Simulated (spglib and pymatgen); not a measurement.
Space group C2/m (No. 12); a = 7.4263 Å, b = 11.4662 Å, c = 6.7858 Å, α = 90.00°, β = 104.12°, γ = 90.00°

```json
[
 {"atom": "Rb", "site": "4h", "symmetry": "2", "x": "0.5000", "y": "0.2353", "z": "0.5000"},
 {"atom": "Rb", "site": "4g", "symmetry": "2", "x": "0.0000", "y": "0.1886", "z": "0.0000"},
 {"atom": "Rb", "site": "4i", "symmetry": "m", "x": "0.3742", "y": "0.0000", "z": "0.1531"},
 {"atom": "Fe", "site": "4i", "symmetry": "m", "x": "0.1617", "y": "0.0000", "z": "0.6440"},
 {"atom": "O", "site": "4i", "symmetry": "m", "x": "0.0981", "y": "0.0000", "z": "0.3477"},
 {"atom": "O", "site": "8j", "symmetry": "1", "x": "0.2167", "y": "0.3674", "z": "0.2349"}
]
```

Q: Compute the powder pattern for Co Kα radiation (λ = 1.79026 Å).

A: Simulated powder pattern, Co Kα, λ = 1.79026 Å (kinematic, ideal powder, no thermal factors, no anomalous dispersion; the 30 strongest lines at most, above 1 %, up to 2θ = 90°):

```
2θ (°)  d (Å)  I/Imax (%)             hkl
------  -----  ----------  --------------
28.79   3.601          29           (200)
29.26   3.544          11        (-2 0 1)
30.75   3.376          15           (130)
31.57   3.290          13           (002)
32.66   3.184          52        (-1 1 2)
32.98   3.154          41        (-1 3 1)
34.14   3.049          73           (220)
36.30   2.873         100           (131)
36.39   2.867          51           (040)
36.56   2.854          83           (022)
37.40   2.792          29        (-2 0 2)
40.74   2.571          31           (221)
41.79   2.510          55        (-2 2 2)
43.76   2.402          49        (-3 1 1)
47.28   2.232          25           (132)
47.36   2.229          33        (-2 4 1)
47.67   2.215          26        (-1 1 3)
48.52   2.179          31           (202)
56.68   1.886          14        (-1 5 2)
58.39   1.835          11           (061)
62.81   1.718          36           (420)
64.55   1.676          24        (-3 5 1)
64.68   1.673          14        (-3 3 3)
67.61   1.609          15        (-1 5 3)
68.43   1.592          23  (261)+(-2 2 4)
68.95   1.581          27           (024)
73.63   1.494          15           (153)
79.77   1.396          12        (-4 0 4)
82.49   1.358          13           (333)
84.70   1.329          11        (-2 8 1)
```

Coordinates from mp-555287 of the Materials Project (computed, not measured). (spglib and pymatgen; tolerance 0.01 Å.)
